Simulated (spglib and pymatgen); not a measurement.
Simulated powder pattern, Cu Kα1, λ = 1.54056 Å (kinematic, ideal powder, no thermal factors, no anomalous dispersion; the 14 strongest lines at most, above 1 %, up to 2θ = 90°):

```
2θ (°)  I/Imax (%)
------  ----------
25.28           22
26.85           32
36.05           17
37.21          100
40.48           47
43.56           23
47.41           21
48.35           21
59.40           19
64.84           22
67.82          9.1
71.48           21
82.79          9.7
87.59          9.2
```

**Question.** To which candidate does the pattern belong?
A) Tm(Fe2Si)2, P4₂/mnm (No. 136), a = b = 7.0401 Å, c = 3.7616 Å, α = β = γ = 90.00°
B) Tm(SiPt)2, I4/mmm (No. 139), a = b = 4.1291 Å, c = 9.8352 Å, α = β = γ = 90.00°
C) Tm(MnSi)2, I4/mmm (No. 139), a = b = 3.8445 Å, c = 10.4034 Å, α = β = γ = 90.00°
D) Tm3FeSi3, C2/m (No. 12), a = 10.2993 Å, b = 4.0978 Å, c = 13.2849 Å, α = γ = 90.00°, β = 111.20°

**Answer.** A, Tm(Fe2Si)2, P4₂/mnm (No. 136), a = b = 7.0401 Å, c = 3.7616 Å, α = β = γ = 90.00°

Other candidates: Tm(SiPt)2, DFT-relaxed, Materials Project mp-7108; Tm3FeSi3, DFT-relaxed, Materials Project mp-12838; Tm(MnSi)2, DFT-relaxed, Materials Project mp-1207007.

Structure: Materials Project mp-1104799, relaxed with DFT. Worked out with spglib and pymatgen to 0.01 Å.
